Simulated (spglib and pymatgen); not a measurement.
**Dy2Si5Ni3 structure problem**

Input:

```
Dy2Si5Ni3
1.0
   -4.76196     5.51802     2.81740
    4.76196    -5.51802     2.81740
    4.76196     5.51802    -2.81740
Dy Si Ni
4 10 6
Direct
  0.13094   0.76378   0.89472
  0.86906   0.23622   0.10528
  0.36906   0.26378   0.63284
  0.63094   0.73622   0.36716
  0.75000   0.75000   0.00000
  0.25000   0.25000   0.00000
  0.48497   0.75000   0.73497
  0.51503   0.25000   0.26503
  0.01503   0.75000   0.26503
  0.98497   0.25000   0.73497
  0.39227   0.84916   0.24143
  0.60773   0.15084   0.75857
  0.10773   0.34916   0.45689
  0.89227   0.65084   0.54311
  0.86622   0.88663   0.75285
  0.13378   0.11337   0.24715
  0.63378   0.38663   0.02041
  0.36622   0.61337   0.97959
  0.25000   0.75000   0.50000
  0.75000   0.25000   0.50000
```

Task: What is the symmetry of this crystal? Give space group, standard cell and sites.

Result: Orthorhombic, point group mmm, Pearson symbol oI40; the primitive cell holds 20 atoms. Sites, in one of the equivalent choices of origin:

Space group Ibam (No. 72); a = 9.5239 Å, b = 11.0360 Å, c = 5.6348 Å, α = 90.00°, β = 90.00°, γ = 90.00°

| atom | site | symmetry | x | y | z |
|---|---|---|---|---|---|
| Dy | 8j | ..m | 0.2638 | 0.3691 | 0.0000 |
| Si | 4a | 222 | 0.0000 | 0.0000 | 0.2500 |
| Si | 8g | .2. | 0.0000 | 0.2650 | 0.2500 |
| Si | 8j | ..m | 0.3492 | 0.1077 | 0.0000 |
| Ni | 8j | ..m | 0.1134 | 0.1338 | 0.0000 |
| Ni | 4b | 222 | 0.0000 | 0.5000 | 0.2500 |

The structure is the DFT-relaxed one (GGA, GGA+U or r2SCAN) of Materials Project entry mp-15205. (spglib and pymatgen; tolerance 0.01 Å.)
